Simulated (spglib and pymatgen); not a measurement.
```cif
data_Gd12N4Se12
_chemical_formula_sum 'Gd12 Se12 N4'
_space_group_name_H-M_alt 'Pnma'
_space_group_IT_number 62
_space_group_name_Hall '-P 2ac 2n'
_cell_length_a 12.65260
_cell_length_b 4.00144
_cell_length_c 13.22567
_cell_angle_alpha 90.000
_cell_angle_beta 90.000
_cell_angle_gamma 90.000
loop_
_atom_site_label
_atom_site_type_symbol
_atom_site_symmetry_multiplicity
_atom_site_Wyckoff_symbol
_atom_site_fract_x
_atom_site_fract_y
_atom_site_fract_z
_atom_site_occupancy
Gd1 Gd 4 c 0.06559 0.25000 0.63249 1
Gd2 Gd 4 c 0.20528 0.25000 0.85922 1
Gd3 Gd 4 c 0.04253 0.25000 0.15097 1
Se1 Se 4 c 0.37032 0.25000 0.49489 1
Se2 Se 4 c 0.09491 0.25000 0.39566 1
Se3 Se 4 c 0.27573 0.25000 0.18850 1
N1 N 4 c 0.03845 0.25000 0.79657 1
```

Problem. How many optical modes are there at Γ, of which symmetry, and which show in IR and Raman spectra?

Solution. Point group mmm, 28 atoms in the primitive cell, 84 modes. Γ = 14Ag + 7B1g + 14B2g + 7B3g + 7Au + 14B1u + 7B2u + 14B3u. Acoustic: B1u + B2u + B3u. IR active: 13B1u + 6B2u + 13B3u. Raman active: 14Ag + 7B1g + 14B2g + 7B3g. Silent: 7Au. (Labels as in phonopy's character tables, standard setting.)

The structure is the DFT-relaxed one (GGA, GGA+U or r2SCAN) of Materials Project entry mp-1193201. Analysis: spglib and pymatgen, 0.01 Å.
